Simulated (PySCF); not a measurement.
C3H2F3, SMILES FC(F)(F)C=[CH] (connectivity only; charge and spin as stated), charge +1, multiplicity 1.

Coordinates come from a B3LYP-D3(BJ)/def2-SVP optimisation. The multiplicity is an assumed one; no other spin state was optimised. The isomer is the one that the SMILES or the coordinates give; other isomers of the formula were not compared.

All values below come from PBE/def2-TZVP in PySCF.

Symmetry labels are those of the subgroup Cs that the program uses (full group Cs).

Computed valence orbital energies around the gap with their symmetry:
```csv
orbital,symmetry,energy (eV)
HOMO−7,A',-19.20
HOMO−6,A",-17.26
HOMO−5,A',-17.22
HOMO−4,A",-16.62
HOMO−3,A',-16.32
HOMO−2,A',-15.79
HOMO−1,A",-15.65
HOMO,A",-15.08
LUMO,A',-12.04
LUMO+1,A",-8.44
LUMO+2,A',-4.94
LUMO+3,A',-4.22
```
